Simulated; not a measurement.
# The potential step between two gates: 1T-CaClI bilayer, AA

Two oppositely charged gates put a neutral stack in a displacement field D. The voltage between them is D/ε₀ times an electrical distance, shorter than the real one because the stack screens.

How it was computed: unnamed code, plane waves with PAW datasets (the program's set soft_2), PBE-D3(BJ); isolated slab, charged sheets 5 Å from the outer atoms behind model barriers, atoms held. Voltages count from the uncharged case.

```tsv
run	D/ε₀ (V/nm)	step in an electron's potential, upper less lower gate (eV)
run 1	−1.810	−1.960
run 2	0.000	0.000
run 3	0.905	0.980
run 4	1.810	1.961
run 5	2.714	2.941
run 6	3.619	?
```

**Question.** What value belongs in the row marked “?”, and how far can the other rows tell?

A least-squares line through the 5 rows shown has slope 1.0833 and intercept 0.0003; no row lies more than 0.001 eV off it. The size of the slope, 1.083 nm, is the electrical distance; the sheets are 1.952 nm apart, and screening reaches beyond the outer atoms. At 3.619 it gives 1.0833 × 3.619 + 0.0003 = 3.921 eV, beyond the rows fitted. Rounding and scatter of the rows alone allow about ±0.001 eV there.

The run itself gives 3.921 eV: a miss of 0.000 eV, or 0.0 % of the value. Screening stays linear to within 1 % over this range.

**Limits.** The gates are model sheets, not atoms. Spin-orbit coupling is left out, which changes the bands of elements this heavy.

Measured cost of this study's runs, whether or not they are used above (PBE-D3(BJ), CaICl, 6 atoms, cutoff 420 eV), all on 4 threads of Intel Xeon Platinum 8488C (Sapphire Rapids), shared host:

| run | k-mesh | runs | wall time |
| --- | --- | --- | --- |
| cell relaxation | 12×12×1 | 1 | 93 s |
| SCF, bands and DOS | 24×24×1 | 3 | 75 to 87 s each |
| SCF and bands | 24×24×1 | 3 | 77 to 86 s each |

[Logs are printed without paths, hosts, clocks, repeated set-up lines and the standing remarks that a program may print on its own settings, such as how far it seeks lower states.]
